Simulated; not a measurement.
A user runs the unnamed code on SrBr2 (P1, 6 atoms in the cell) and asks whether the run is sound. The aim is a self-consistent single point with DFT, PBEsol, plane waves, default PAW files made with PBE.

Cell that was meant: a = 8.4369 Å, b = 8.4369 Å, c = 8.4369 Å, α = 139.43°, β = 139.43°, γ = 58.73°.

Part of the input:

Input for the unnamed code:
```yaml
# Sr2Br5
crystal:
  lattice:
    - [-2.925269, 2.925269, 7.352975]
[...]
    - { symbol: Br, position: [0.045176, 0.549210, 0.510085] }
    - { symbol: Br, position: [0.466364, 0.963564, 0.516649] }
    - { symbol: Br, position: [0.699091, 0.697086, -0.015855] }
    - { symbol: Br, position: [0.707287, 0.702330, -0.005841] }
kpoints:
  mp_grid:
    grid: [3, 3, 4]
```

The program printed (abridged):

```
WARN basis.ecutwfc = 420 eV, the default
WARN dft: RAYON_NUM_THREADS=1 ignored (pool sized by the plan → 1); use --threads N
   [... lines left out ...]
PAW frozen core: Br, regenerated for the run's functional, and the local potential with it
Initial density: superposition of atomic densities (neutral atoms: chi_scale 0, normalization atom), corrected by the library's trained network
Initial wavefunctions: pseudopotential atomic-orbital guess
Eigensolver: davidson
Functional: x = pbesol(κ = 0.804, μ = 0.12345679012345678), c = pbesol(β = 0.046)
SCF iter   1: F=—  HF=-68636.678325 eV  |F-HF|=—  |Δ(HF+E_count)|=         —  Δρ=7.21e0  dr2=9.23e4  ethr=1.77e-3  ⟨swp⟩=73.4  Hψ=31674  notcnv=21  defer=243
all-band conjugate gradients solve this SCF's bands
preconditioner: auto → LDOS
SCF iter   2: F=—  HF=-20662.326379 eV  |F-HF|=—  |Δ(HF+E_count)|=    4.80e4  Δρ=2.19e0  dr2=1.86e4  ethr=1.77e-3  ⟨swp⟩=46.0  Hψ=36712  notcnv=104  defer=138
   [... lines left out ...]
SCF iter  50: F=—  HF=-7383.001939 eV  |F-HF|=—  |Δ(HF+E_count)|=   2.39e-7  Δρ=1.15e-5  dr2=1.92e-7  ethr=4.90e-10  ⟨swp⟩=1.9  Hψ=847  notcnv=0  defer=21
SCF iter  51: F=—  HF=-7383.001939 eV  |F-HF|=—  |Δ(HF+E_count)|=   3.49e-7  Δρ=1.12e-5  dr2=2.30e-7  ethr=3.48e-10  ⟨swp⟩=2.1  Hψ=1058  notcnv=0  defer=21
SCF iter  52: F=-7383.001940 eV  HF=-7383.001940 eV  |F-HF|=4.67e-8  |Δ(HF+E_count)|=   1.62e-8  Δρ=5.71e-6  dr2=5.06e-8  ethr=1.82e-10  ⟨swp⟩=24.6  Hψ=6168  notcnv=0
SCF 1 converged in 52 iterations: F = -7383.001940 eV  dr2 = 5.06e-8
Free energy (F): -7383.001940 eV
Internal energy: -7382.846108 eV  (E = F + TS)
E sigma→0 (E₀):  -7382.924024 eV
Entropy (-TS):   -0.155832 eV (-22.262 meV/atom)
Fermi energy:    3.727654 eV
--- Forces (eV/Å), atoms counted from 1 ---
  atom   1  Sr     0.04328776     0.14884723     0.00751632
  atom   2  Sr     0.14732674    -0.00625127    -0.35159054
  atom   3  Br    -0.10345175    -0.00616358    -0.05632625
  atom   4  Br     0.00354553    -0.15541327     0.07634354
  atom   5  Br    -0.09522963    -0.00236566     0.18871743
  atom   6  Br -116582.64839169 -214048.60558416 -142164.38305229
  atom   7  Br 116582.65276957 214048.62684007 142164.51824685
--- Stress (GPa, compression-positive) ---
     1533.855637    2814.883257    1869.453519
     2814.883258    5167.226971    3432.539504
     1869.453520    3432.539504    2279.800995
  P = ⅓ Tr σ = 2993.6279 GPa (29936.279 kbar)
  The stress holds the Pulay correction. Without it, at fixed plane waves, as pw.x and ABINIT print it: P = 2993.2467 GPa
```

Q: Is this run sound? If not, what is wrong?

A: The run is not sound. The fault is one atom entered twice. Two nuclei at or near one point give a huge ion-ion repulsion and overlapping cores, and the electron count is too high as well. To fix it, remove the duplicate atom. The run converged in 52 iterations without an error; against the sound input the pressure goes from 0.34 to 2994 GPa, the largest force goes from 0.261 to 282200 eV/Å and no clean gap remains on the mesh (levels overlap or are partly filled), against 4.70 eV before.

The sound input it was made from differs as follows (other fixes are possible):
```diff
-# Sr2Br5
+# SrBr2
-    - { symbol: Br, position: [0.707287, 0.702330, -0.005841] }
```

With that input, the run converged in 6 iterations: free energy E − TS (on the zero of these files) -17942.8138 eV; top of the valence band (on the code's own zero) 0.65 eV; gap on the k-point mesh 4.70 eV; pressure 0.34 GPa; largest force (vector length) 0.261 eV/Å (DFT, PBEsol, plane waves, default PAW files made with PBE).

On the sound input: the starting cell was generated: these elements placed on a structure prototype, without a prior relaxation; it need not be a known phase or ordering of this composition. Its atoms were displaced at random. The unnamed code's pressure includes its estimate of the finite-basis (Pulay) stress.
